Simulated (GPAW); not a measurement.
GPAW 25.7.0, DFT, PBE, plane waves, PAW datasets of gpaw-data 1.0.1: diamond-structure Si, atoms displaced (Si64), 64 atoms. Basis and mesh were picked for this test and aren't claimed converged.

| Property | Result |
|---|---|
| cell | 10.86, 10.86, 10.86 Å; 90, 90, 90° |
| distance to the nearest atom | 2.25 to 2.37 Å |
| task | scf |
| mode.name | pw |
| mode.ecut | 350 eV |
| xc | PBE |
| k mesh | 1×1×1 |
| kpts.gamma | true |
| occupations.name | fermi-dirac |
| occupations.width | 0.001 eV |
| convergence.density (electrons an electron) | 1e-05 |
| maxiter | 150 |
| parallel.kpt | 1 |
| parallel.augment_grids | false |
| eigensolver.name | dav (default) |
| eigensolver.niter | 2 (default) |
| mixer.backend | pulay (default) |
| mixer.method | separate (default) |
| mixer.beta | 0.05 (default) |
| mixer.nmaxold | 5 (default) |
| mixer.weight | 50 (default) |
| convergence.eigenstates (eV² an electron) | 4e-08 (default) |
| convergence.energy (eV an electron) | 0.0005 (default) |
| k-points after symmetry | 1 |
| bands | 158 |
| electrons | 256 |
| plane waves | 19093 |
| coarse grid | 48*48*48 |
| symmetry operations | 1 |

Hardware: AMD EPYC (Zen 5), 96 cores on 1 socket, no SMT, 12 L3 cache groups.

Times are wall-clock medians of two to five runs, from launch to exit, with nothing else on the machine. Processes are pinned to neighbouring cores unless said otherwise. Build: conda-forge: Open MPI, OpenMP, OpenBLAS, FFTW, ScaLAPACK, ELPA. Other compilers and libraries give other times. Scratch files lie in a memory file system.

First run (32 ranks, parallel.band = 1, parallel.domain = 32, parallel.sl_auto = true):

```
Timing:                              incl.     excl.
-----------------------------------------------------------
Forces:                              0.230     0.230   3.1%
Hamiltonian:                         0.066     0.002   0.0%
 Atomic:                             0.018     0.000   0.0%
  XC Correction:                     0.018     0.018   0.2%
 Calculate atomic Hamiltonians:      0.039     0.039   0.5%
 Communicate:                        0.000     0.000   0.0%
 Initialize Hamiltonian:             0.000     0.000   0.0%
 Poisson:                            0.000     0.000   0.0%
 XC 3D grid:                         0.007     0.007   0.1%
LCAO initialization:                 0.244     0.003   0.0%
 LCAO eigensolver:                   0.027     0.000   0.0%
  Blacs Orbital Layouts:             0.009     0.000   0.0%
   General diagonalize:              0.009     0.009   0.1%
   Redistribute coefs:               0.000     0.000   0.0%
   Send coefs to domains:            0.000     0.000   0.0%
  Calculate projections:             0.000     0.000   0.0%
  Distribute overlap matrix:         0.002     0.000   0.0%
   Scalapack redistribute:           0.000     0.000   0.0%
   blocked summation:                0.001     0.001   0.0%
  Potential matrix:                  0.015     0.015   0.2%
  SparseAtomicCorrection:            0.001     0.001   0.0%
 LCAO to grid:                       0.148     0.148   2.0%
 Set positions (LCAO WFS):           0.066     0.003   0.0%
  Basic WFS set positions:           0.001     0.001   0.0%
  Basis functions set positions:     0.000     0.000   0.0%
  P tci:                             0.005     0.005   0.1%
  ST tci:                            0.004     0.004   0.0%
  Scalapack redistribute:            0.000     0.000   0.0%
  blocked summation:                 0.037     0.037   0.5%
  mktci:                             0.015     0.015   0.2%
PWDescriptor:                        0.289     0.289   3.9%
SCF-cycle:                           5.549     0.009   0.1%
 Davidson:                           2.334     0.592   8.1%
  Apply H:                           0.161     0.157   2.1%
   HMM T:                            0.004     0.004   0.1%
  Subspace diag:                     0.351     0.002   0.0%
   calc_h_matrix:                    0.183     0.024   0.3%
    Apply H:                         0.159     0.155   2.1%
     HMM T:                          0.004     0.004   0.1%
   diagonalize:                      0.142     0.142   1.9%
   rotate_psi:                       0.024     0.024   0.3%
  calc. matrices:                    0.465     0.143   2.0%
   Apply H:                          0.322     0.312   4.2%
    HMM T:                           0.009     0.009   0.1%
  diagonalize:                       0.698     0.698   9.5%
  rotate_psi:                        0.067     0.067   0.9%
 Density:                            1.364     0.000   0.0%
  Atomic density matrices:           0.028     0.028   0.4%
  Mix:                               1.248     1.248  17.0%
  Multipole moments:                 0.002     0.002   0.0%
  Pseudo density:                    0.086     0.086   1.2%
   Symmetrize density:               0.000     0.000   0.0%
 Hamiltonian:                        1.835     0.029   0.4%
  Atomic:                            0.511     0.008   0.1%
   XC Correction:                    0.504     0.504   6.8%
  Calculate atomic Hamiltonians:     1.094     1.094  14.9%
  Communicate:                       0.003     0.003   0.0%
  Poisson:                           0.002     0.002   0.0%
  XC 3D grid:                        0.196     0.196   2.7%
 Orthonormalize:                     0.006     0.000   0.0%
  calc_s_matrix:                     0.000     0.000   0.0%
  inverse-cholesky:                  0.001     0.001   0.0%
  projections:                       0.005     0.005   0.1%
  rotate_psi_s:                      0.001     0.001   0.0%
Set symmetry:                        0.000     0.000   0.0%
Other:                               0.977     0.977  13.3%
-----------------------------------------------------------
Total:                                         7.355 100.0%
```

Second run:

```
Timing:                              incl.     excl.
-----------------------------------------------------------
Forces:                              0.466     0.466   4.6%
Hamiltonian:                         0.108     0.001   0.0%
 Atomic:                             0.018     0.000   0.0%
  XC Correction:                     0.018     0.018   0.2%
 Calculate atomic Hamiltonians:      0.079     0.079   0.8%
 Communicate:                        0.000     0.000   0.0%
 Initialize Hamiltonian:             0.000     0.000   0.0%
 Poisson:                            0.000     0.000   0.0%
 XC 3D grid:                         0.010     0.010   0.1%
LCAO initialization:                 0.222     0.003   0.0%
 LCAO eigensolver:                   0.038     0.000   0.0%
  Blacs Orbital Layouts:             0.009     0.000   0.0%
   General diagonalize:              0.009     0.009   0.1%
   Redistribute coefs:               0.000     0.000   0.0%
   Send coefs to domains:            0.000     0.000   0.0%
  Calculate projections:             0.000     0.000   0.0%
  Distribute overlap matrix:         0.007     0.000   0.0%
   Scalapack redistribute:           0.006     0.006   0.1%
   blocked summation:                0.001     0.001   0.0%
  Potential matrix:                  0.020     0.020   0.2%
  SparseAtomicCorrection:            0.002     0.002   0.0%
 LCAO to grid:                       0.113     0.113   1.1%
 Set positions (LCAO WFS):           0.068     0.006   0.1%
  Basic WFS set positions:           0.001     0.001   0.0%
  Basis functions set positions:     0.000     0.000   0.0%
  P tci:                             0.010     0.010   0.1%
  ST tci:                            0.002     0.002   0.0%
  Scalapack redistribute:            0.003     0.003   0.0%
  blocked summation:                 0.031     0.031   0.3%
  mktci:                             0.017     0.017   0.2%
PWDescriptor:                        0.289     0.289   2.8%
SCF-cycle:                           8.047     0.012   0.1%
 Davidson:                           2.582     0.745   7.3%
  Apply H:                           0.272     0.264   2.6%
   HMM T:                            0.008     0.008   0.1%
  Subspace diag:                     0.331     0.002   0.0%
   calc_h_matrix:                    0.173     0.033   0.3%
    Apply H:                         0.140     0.136   1.3%
     HMM T:                          0.004     0.004   0.0%
   diagonalize:                      0.131     0.131   1.3%
   rotate_psi:                       0.026     0.026   0.3%
  calc. matrices:                    0.473     0.184   1.8%
   Apply H:                          0.290     0.279   2.7%
    HMM T:                           0.011     0.011   0.1%
  diagonalize:                       0.689     0.689   6.8%
  rotate_psi:                        0.070     0.070   0.7%
 Density:                            2.465     0.000   0.0%
  Atomic density matrices:           0.028     0.028   0.3%
  Mix:                               2.365     2.365  23.2%
  Multipole moments:                 0.002     0.002   0.0%
  Pseudo density:                    0.070     0.070   0.7%
   Symmetrize density:               0.000     0.000   0.0%
 Hamiltonian:                        2.980     0.030   0.3%
  Atomic:                            0.511     0.009   0.1%
   XC Correction:                    0.502     0.502   4.9%
  Calculate atomic Hamiltonians:     2.164     2.164  21.3%
  Communicate:                       0.002     0.002   0.0%
  Poisson:                           0.004     0.004   0.0%
  XC 3D grid:                        0.269     0.269   2.6%
 Orthonormalize:                     0.008     0.000   0.0%
  calc_s_matrix:                     0.001     0.001   0.0%
  inverse-cholesky:                  0.001     0.001   0.0%
  projections:                       0.005     0.005   0.1%
  rotate_psi_s:                      0.001     0.001   0.0%
Set symmetry:                        0.000     0.000   0.0%
Other:                               1.047     1.047  10.3%
-----------------------------------------------------------
Total:                                        10.179 100.0%
```

Task: Both blocks come from the same system on the same machine. Which change was made from the first run to the second?
(A) parallel.band = 2, parallel.domain = 16
(B) parallel.band = 8, parallel.domain = 4
(C) parallel.band = 32, parallel.domain = 1
(D) parallel.sl_auto = false

Result: A, parallel.band = 2, parallel.domain = 16. The largest move is in potentials and atomic corrections (Hamiltonian): 1.8 s to 3.0 s. As resolved by the program: domains 4 x 4 x 2 against 4 x 2 x 2. The other changes gave 30 s (parallel.band = 8, parallel.domain = 4), 8.2 s (parallel.sl_auto = false), 100 s (parallel.band = 32, parallel.domain = 1), against 11 s here and 8.6 s at first.
